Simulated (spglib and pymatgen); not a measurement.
Simulated powder pattern, Cu Kα, λ = 1.54184 Å (kinematic, ideal powder, no thermal factors, no anomalous dispersion; the 14 strongest lines at most, above 1 %, up to 2θ = 90°):

```json
[
 {"2θ (°)": "6.14", "I/Imax (%)": "19"},
 {"2θ (°)": "18.49", "I/Imax (%)": "5.3"},
 {"2θ (°)": "27.58", "I/Imax (%)": "100"},
 {"2θ (°)": "31.36", "I/Imax (%)": "8.4"},
 {"2θ (°)": "37.56", "I/Imax (%)": "33"},
 {"2θ (°)": "41.16", "I/Imax (%)": "38"},
 {"2θ (°)": "42.82", "I/Imax (%)": "9.5"},
 {"2θ (°)": "50.26", "I/Imax (%)": "19"},
 {"2θ (°)": "56.93", "I/Imax (%)": "9.8"},
 {"2θ (°)": "61.85", "I/Imax (%)": "9.7"},
 {"2θ (°)": "66.91", "I/Imax (%)": "16"},
 {"2θ (°)": "67.31", "I/Imax (%)": "8.7"},
 {"2θ (°)": "72.63", "I/Imax (%)": "9.5"},
 {"2θ (°)": "75.01", "I/Imax (%)": "6.4"}
]
```

To which candidate does the pattern belong?
(A) Ge2Sb2Te5, P-3m1 (No. 164), a = b = 4.2648 Å, c = 17.9991 Å, α = β = 90.00°, γ = 120.00°
(B) Sb2Te4Pb, R-3m, hexagonal axes (No. 166), a = b = 4.3863 Å, c = 43.1880 Å, α = β = 90.00°, γ = 120.00°
(C) Tm2SbTe, R-3m, hexagonal axes (No. 166), a = b = 4.3114 Å, c = 21.1346 Å, α = β = 90.00°, γ = 120.00°
(D) Tl9SbTe6, I4 (No. 79), a = b = 8.9450 Å, c = 13.5004 Å, α = β = γ = 90.00°

B, Sb2Te4Pb, R-3m, hexagonal axes (No. 166), a = b = 4.3863 Å, c = 43.1880 Å, α = β = 90.00°, γ = 120.00°

Other candidates: Ge2Sb2Te5, DFT-relaxed, Materials Project mp-3534; Tm2SbTe, DFT-relaxed, Materials Project mp-1216529; Tl9SbTe6, DFT-relaxed, Materials Project mp-34292.

Coordinates from mp-31507 of the Materials Project (computed, not measured). By spglib and pymatgen, symprec 0.01 Å.
